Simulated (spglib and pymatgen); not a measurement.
**Rb₂MoBr₆: a form to analyse**

Rb2MoBr6: cubic, a = 10.5447 Å, b = 10.5447 Å, c = 10.5447 Å, α = 90.00°, β = 90.00°, γ = 90.00°.

Q: Compute d for (1 -1 1) and (110) and their interplanar angle.

A: d(1 -1 1) = 6.088 Å, d(110) = 7.456 Å, angle between normals 90.0°; both lie in the zone [-1 1 2].

Q: Give the spacings of the planes (3 -1 -2) and (0 3 -2) and the angle between them.

A: d(3 -1 -2) = 2.818 Å, d(0 3 -2) = 2.925 Å, angle between normals 85.7°; both lie in the zone [869].

Q: Give the spacings of the planes (-1 2 3) and (3 3 -2) and the angle between them.

A: d(-1 2 3) = 2.818 Å, d(3 3 -2) = 2.248 Å, angle between normals 99.8°; both lie in the zone [-13 7 -9].

Coordinates from mp-1205757 of the Materials Project (computed, not measured). By spglib and pymatgen, symprec 0.01 Å.
